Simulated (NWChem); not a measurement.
System meant: C2H3ClF2Si; SMILES ClC([SiH](F)F)=C

Input file for NWChem:

```
start job
memory heap 200 mb stack 900 mb global 1100 mb
geometry units angstroms noautoz
  C     -1.754147    -0.820647    -0.516544
  C     -0.496210    -0.672364    -0.094388
  Cl     0.571541    -2.034417     0.107501
  Si     0.266009     0.964147     0.346420
  F     -0.890466     2.081030     0.193611
  F      1.429700     1.337107    -0.703791
  H     -2.390025     0.062642    -0.624077
  H     -2.177022    -1.799254    -0.762759
  H      0.836662     1.016893     1.706845
end
basis spherical
  * library def2-svp
end
dft
  odft
  mult 2
  xc xpbe96 cpbe96
  iterations 150
  mulliken
end
task dft energy
```

End of the output:

```
                                 NWChem DFT Module
                                 -----------------

 Summary of "ao basis" -> "ao basis" (spherical)
 ------------------------------------------------------------------------------
       Tag                 Description            Shells   Functions and Types
 ---------------- ------------------------------  ------  ---------------------
 C                          def2-svp                 6       14   3s2p1d
 Cl                         def2-svp                 8       18   4s3p1d
 Si                         def2-svp                 8       18   4s3p1d
 F                          def2-svp                 6       14   3s2p1d
 H                          def2-svp                 3        5   2s1p

 Summary of "ao basis" -> "ao basis" (spherical)
 ------------------------------------------------------------------------------
       Tag                 Description            Shells   Functions and Types
 ---------------- ------------------------------  ------  ---------------------
 C                          def2-svp                 6       14   3s2p1d
 Cl                         def2-svp                 8       18   4s3p1d
 Si                         def2-svp                 8       18   4s3p1d
 F                          def2-svp                 6       14   3s2p1d
 H                          def2-svp                 3        5   2s1p

  number of electrons :                   64
  multiplicity        :                    2
 ------------------------------------------------------------------------
  no. of electrons and multiplicity not compatible                  64
 ------------------------------------------------------------------------
 ------------------------------------------------------------------------
  current input line :
    24: task dft energy
 ------------------------------------------------------------------------
 ------------------------------------------------------------------------
 There is an error in the input file
 ------------------------------------------------------------------------
 For more information see the NWChem manual at https://nwchemgit.github.io

0: no. of electrons and multiplicity not compatible:Received an Error in Communication
```

### Question
What is wrong, and how is it mended?

### Answer
The input was rejected before any calculation. Cause: the multiplicity doesn't fit the number of electrons (an even count wants an odd multiplicity, and the reverse). This input runs:
```
start job
memory heap 200 mb stack 900 mb global 1100 mb
geometry units angstroms noautoz
  C     -1.754147    -0.820647    -0.516544
  C     -0.496210    -0.672364    -0.094388
  Cl     0.571541    -2.034417     0.107501
  Si     0.266009     0.964147     0.346420
  F     -0.890466     2.081030     0.193611
  F      1.429700     1.337107    -0.703791
  H     -2.390025     0.062642    -0.624077
  H     -2.177022    -1.799254    -0.762759
  H      0.836662     1.016893     1.706845
end
basis spherical
  C library def2-svp
  Cl library def2-svp
  Si library def2-svp
  F library def2-svp
  H library def2-svp
end
dft
  xc xpbe96 cpbe96
  iterations 150
  mulliken
end
task dft energy
```
It converges to -1026.41413 Ha (PBE/def2-SVP).
